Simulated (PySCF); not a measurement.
## Computed properties of C2H5BFNO, SMILES NB1OC[C@@H]1F

C2H5BFNO, SMILES NB1OC[C@@H]1F. The structure is a stationary point at B3LYP-D3(BJ)/def2-SVP. The structure was generated by enumeration; whether it is a known compound was not checked. One conformer was computed; it need not be the lowest. All values are computed for the isolated molecule unless a solvent is named; none is compared with measurement here.

**Structure.** All 27 harmonic modes at B3LYP-D3(BJ)/def2-SVP (PySCF) are real, so it is a minimum. With heavy atoms numbered as in [NH2:1][B:2]1[O:3][CH2:4][C@@H:5]1[F:6], the shortest bond between them is C5–F6 at 1.386 Å and the longest B2–C5 at 1.603 Å.

**Vibrations.** The strongest infrared lines (harmonic, unscaled, degenerate partners summed) lie at 1619 cm⁻¹ (348 km/mol, H 38 %, B 34 %, N 25 %), 421 cm⁻¹ (174 km/mol, H 81 %, N 18 %), 994 cm⁻¹ (100 km/mol, C 47 %, O 40 %, H 11 %). The softest mode is at 123 cm⁻¹ and the zero-point energy is 51.9 kcal/mol.

**Electronic structure.** M06-2X/def2-TZVP (PySCF) places the frontier levels at -9.35 and 1.34 eV, a gap of 10.69 eV, and gives a dipole moment of 1.63 D and a mean polarisability of 45.9 bohr³. PBE/def2-TZVP (PySCF) at the same geometry gives -6.38 and -0.36 eV, so its gap is 4.67 eV narrower. An orbital gap is neither the optical nor the fundamental gap.

**Excitations.** TDA-M06-2X/def2-SVPD (PySCF) has S1 at 7.10 eV (175 nm, f = 0.018, weak); the most intense of the 10 singlets computed lies at 7.93 eV (f = 0.09). T1 (TDA) is at 6.53 eV, 0.57 eV under S1. TDA-PBE/def2-SVPD (PySCF) puts S1 at 6.16 eV. No vertical singlet excitation falls in the visible range (under 3.1 eV).

**NMR.** GIAO shifts at HF/pcSseg-1 (PySCF) (non-relativistic, atoms alike by connectivity averaged): ¹³C from 71.2 to 78.3 ppm against TMS; ¹H from 3.3 to 4.9 ppm against TMS; ¹⁹F at -215.9 ppm against CFCl3; ¹¹B at 22.7 ppm against BF3.
